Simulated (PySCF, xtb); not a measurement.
CH6O3Si2, SMILES O=C[SiH2][SiH](O)O.

GFN2-xTB run with xtb at its own geometry gives an orbital gap of 2.20 eV and a dipole moment of 1.10 D.

Coordinates come from a B3LYP-D3(BJ)/def2-SVP optimisation. The structure was generated by enumeration, and PubChem lists no compound with its InChIKey, so it may never have been made. The values are those of a single conformer.

Question: What does M06-2X/def2-TZVP (PySCF) give? (The exact figures need the calculation; the answer reports its results.)

Answer: gap 7.77 eV (levels -8.63 and -0.86 eV), dipole 2.04 D.
